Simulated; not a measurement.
The gradient vanishes at this geometry of CSi3 (point group C2v).

```xyz
4

Si     0.1570     1.1707     0.0000
C      1.5716     0.0000     0.0000
Si     0.1570    -1.1707     0.0000
Si    -1.8855     0.0000     0.0000
```
Charge 0, spin multiplicity 1.

### Question
Is this stationary point a minimum or a saddle point for PBE0-D3(BJ)/def2-TZVP, restricted? Give the evidence from the Hessian.

### Answer
First-order saddle, 103i cm⁻¹. Modes (cm⁻¹): 103i, 282, 419, 487, 674, 771. The lowest imaginary mode moves mainly C2. Stepping along it and relaxing lowers the energy by 0.40 kcal/mol: the network is kept, and the end is three-dimensional, 5 bonds (1 C with 2 neighbours, 1 Si with 2 neighbours, 2 Si with 3 neighbours) (that point against this one: another conformation, C–Si–Si–Si torsions 17/158° against 0/180°), and the point group is then Cs (minimum). The finite-difference Hessian keeps the D3 coordination weights fixed. Another start of this set ends 52.4 kcal/mol lower than the final point (planar, 5 bonds (1 C with 3 neighbours, 2 Si with 2 neighbours, 1 Si with 3 neighbours); C2v). The multiplicity was held at 1; other spin states were not compared, and one may lie lower.
